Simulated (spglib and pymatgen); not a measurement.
# Li2VOF5: a form to analyse

An unreduced description of a crystal follows.

```
CELL_PARAMETERS angstrom
      2.90235    -1.35558     4.43340
     -0.83466     5.40472     0.09262
     -1.80966    -4.13141     4.52285
ATOMIC_POSITIONS crystal
  F  0.62485 0.59780 0.26574
  F  0.21186 0.60805 0.01064
  F  0.20161 0.02104 0.68898
  F  0.91323 0.30942 0.70392
  F  0.61460 0.01079 0.01064
  Li 0.17671 0.04594 0.30256
  Li 0.64975 0.57290 0.82952
  O  0.91323 0.30942 0.28918
  V  0.91323 0.30942 0.03379
```

**Question.** Determine the space group and list the independent atoms.

**Answer.** Orthorhombic, point group mm2, Pearson symbol oI18; the primitive cell holds 9 atoms. Sites, in one of the equivalent choices of origin:

Space group Imm2 (No. 44); a = 6.1408 Å, b = 6.4153 Å, c = 6.3875 Å, α = 90.00°, β = 90.00°, γ = 90.00°

| atom | site | symmetry | x | y | z |
|---|---|---|---|---|---|
| Li | 4c | .m. | 0.2365 | 0.5000 | 0.0333 |
| V | 2a | mm2 | 0.0000 | 0.0000 | 0.0010 |
| O | 2a | mm2 | 0.0000 | 0.0000 | 0.2564 |
| F | 4d | m.. | 0.5000 | 0.2014 | 0.4779 |
| F | 4c | .m. | 0.2116 | 0.5000 | 0.4446 |
| F | 2a | mm2 | 0.0000 | 0.0000 | 0.6712 |

The structure is the DFT-relaxed one (GGA, GGA+U or r2SCAN) of Materials Project entry mp-752498. Worked out with spglib and pymatgen to 0.01 Å.
